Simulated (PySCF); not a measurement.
Gas-phase reaction: 2 ethylsilane + C3H4 (cyclic) ⇌ 2 (CH3)2Si + C3H8

Method: PySCF energies plus ideal-gas RRHO corrections (1 bar). † marks an energy on the PBE0/def2-TZVP geometry and frequencies; other levels use their own. 6-31G* has spherical d functions here. All species are closed-shell singlets. (CH3)2Si: computed as isolated molecules; such fragments, hydroxides, amides, oligomers or adducts are transient or little studied in the gas.

HF/6-31G* gives ΔH°(298 K) = -27 kJ.

**Question.** What do PBE0/def2-TZVP, BLYP/def2-TZVP†, r2SCAN/def2-TZVP† give?

**Answer.** PBE0/def2-TZVP: -20 kJ; BLYP/def2-TZVP†: -29 kJ; r2SCAN/def2-TZVP†: -8 kJ. For scale, ΔH°(298 K) is -27 kJ at this level, -33 kJ at ωB97M-V/def2-TZVP†, and runs from -33 to 91 kJ over the 20 levels computed († marks an energy on the PBE0/def2-TZVP geometry).
